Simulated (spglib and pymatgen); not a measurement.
Total pair distribution g(r) of the ideal crystal, all pairs weighted alike, broadened by a Gaussian of σ = 0.08 Å:

(r (Å), g(r)): (2.5, 0.00); (2.6, 0.03); (2.7, 0.49); (2.8, 2.04); (2.9, 3.43); (3.0, 3.05); (3.1, 1.33); (3.2, 1.33); (3.3, 1.28); (3.4, 0.55); (3.5, 0.67); (3.6, 0.44); (3.7, 0.44); (3.8, 0.65); (3.9, 0.74); (4.0, 1.79); (4.1, 2.80); (4.2, 1.77); (4.3, 1.25); (4.4, 0.81); (4.5, 0.37); (4.6, 0.55); (4.7, 0.63); (4.8, 0.52); (4.9, 1.00); (5.0, 1.43); (5.1, 1.10); (5.2, 0.78); (5.3, 0.59); (5.4, 0.36); (5.5, 0.53); (5.6, 0.44); (5.7, 0.69); (5.8, 1.56); (5.9, 2.16); (6.0, 1.55)

Problem. To which candidate does the pair distribution belong?
(A) In2Se3, P6₁ (No. 169), a = b = 7.2736 Å, c = 19.5425 Å, α = β = 90.00°, γ = 120.00°
(B) In4Se3, Pnnm (No. 58), a = 12.4854 Å, b = 15.5793 Å, c = 4.1145 Å, α = β = γ = 90.00°
(C) In2Se, Pnnm (No. 58), a = 11.6118 Å, b = 15.1620 Å, c = 4.0929 Å, α = β = γ = 90.00°
(D) WSe2, P-6m2 (No. 187), a = b = 3.3179 Å, c = 16.6581 Å, α = β = 90.00°, γ = 120.00°

Solution. C, In2Se, Pnnm (No. 58), a = 11.6118 Å, b = 15.1620 Å, c = 4.0929 Å, α = β = γ = 90.00°

Other candidates: WSe2, DFT-relaxed, Materials Project mp-1023936; In4Se3, DFT-relaxed, Materials Project mp-19932; In2Se3, DFT-relaxed, Materials Project mp-612740.

Coordinates from mp-627397 of the Materials Project (computed, not measured). Worked out with spglib and pymatgen to 0.01 Å.
